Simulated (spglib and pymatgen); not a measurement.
A powder of Zr$_{2}$Ni$_{12}$P$_{7}$ is hexagonal.

Simulated powder pattern, Cu Kα, λ = 1.54184 Å (kinematic, ideal powder, no thermal factors, no anomalous dispersion; the 18 strongest lines at most, above 1 %, up to 2θ = 90°):

| 2θ (°) | I/Imax (%) |
|---|---|
| 30.57 | 6.9 |
| 34.78 | 3.8 |
| 39.86 | 100 |
| 40.38 | 5.7 |
| 42.11 | 7.3 |
| 43.29 | 9.1 |
| 46.97 | 9.4 |
| 49.57 | 15 |
| 51.22 | 19 |
| 51.48 | 8.0 |
| 54.34 | 17 |
| 58.04 | 6.3 |
| 69.47 | 6.5 |
| 72.02 | 4.8 |
| 75.57 | 4.5 |
| 77.91 | 11 |
| 86.97 | 4.9 |
| 88.83 | 9.1 |

### Question
Index the lines and give the lattice centring and cell parameters.

### Answer
Centring P, a = 8.934 Å, b = 8.934 Å, c = 3.567 Å, α = 90.00°, β = 90.00°, γ = 120.00°. Lines: 30.57° (2 1 -3 0)+(1 2 -3 0), 34.78° (3 0 -3 0), 39.86° (2 1 -3 1)+(1 2 -3 1), 40.38° (2 2 -4 0), 42.11° (1 3 -4 0)+(3 1 -4 0), 43.29° (3 0 -3 1), 46.97° (4 0 -4 0), 49.57° (1 3 -4 1)+(3 1 -4 1), 51.22° (0002), 51.48° (3 2 -5 0)+(2 3 -5 0), 54.34° (1 4 -5 0)+(4 1 -5 0), 58.04° (3 2 -5 1)+(2 3 -5 1), 69.47° (4 2 -6 1)+(2 4 -6 1), 72.02° (4 0 -4 2), 75.57° (3 2 -5 2)+(2 3 -5 2), 77.91° (1 4 -5 2)+(4 1 -5 2), 86.97° (6 1 -7 1)+(1 6 -7 1), 88.83° (2 1 -3 3)+(1 2 -3 3). The structure behind the pattern has space group P-6 (No. 174); the lines alone need not fix it.

Structure: Materials Project mp-18648, relaxed with DFT. Analysis: spglib and pymatgen, 0.01 Å.
